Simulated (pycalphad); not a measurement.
All values are pycalphad results on the COST 507 light-alloy database (1999) (1 atm), not direct measurements. The database dates from 1999; later assessments differ in places, in temperatures and in the compounds included. Amounts are mole fractions of atoms.

Task: Give the equilibrium state of Al-80.7Ta (wt.%) at 1475 K.

Result: AL3TA2_L, fraction 0.893, with 81.7 Ta wt.%; AL3M_D022, fraction 0.107, with 69.1 Ta wt.%.

Task: Give the equilibrium state of Al-80.7Ta (wt.%) at 1700 K.

Result: AL3TA2_H, fraction 0.893, with 81.7 Ta wt.%; AL3M_D022, fraction 0.107, with 69.1 Ta wt.%.

Database names, with the compositions (at.%) that they take in these runs: AL3TA2_H: Al 60 Ta 40; AL3M_D022: Al 75 Ta 25; AL3TA2_L: Al 60 Ta 40.
